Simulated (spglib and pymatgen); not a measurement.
```yaml
crystal:
  lattice:
    - [-2.23055, 2.23055, 8.31985]
    - [2.23055, -2.23055, 8.31985]
    - [2.23055, 2.23055, -8.31985]
  atoms:
    - { symbol: Ce, position: [0.82502, 0.82502, 0.00000] }
    - { symbol: Ce, position: [0.17498, 0.17498, 0.00000] }
    - { symbol: Sc, position: [0.00000, 0.50000, 0.50000] }
    - { symbol: Sc, position: [0.50000, 0.00000, 0.50000] }
    - { symbol: Sb, position: [0.62648, 0.62648, 0.00000] }
    - { symbol: Sb, position: [0.37352, 0.37352, 0.00000] }
```

Q: Convert this structure to an XYZ file.

A: 
```xyz
6
Lattice="-2.2306 2.2306 8.3198 2.2306 -2.2306 8.3198 2.2306 2.2306 -8.3198" Properties=species:S:1:pos:R:3 pbc="T T T"
Ce     0.0000     0.0000    13.7281
Ce     0.0000     0.0000     2.9116
Sc     2.2306     0.0000     0.0000
Sc     0.0000     2.2306     0.0000
Sb     0.0000     0.0000    10.4244
Sb     0.0000     0.0000     6.2153
```

Coordinates from mp-1077197 of the Materials Project (computed, not measured). Worked out with spglib and pymatgen to 0.01 Å.
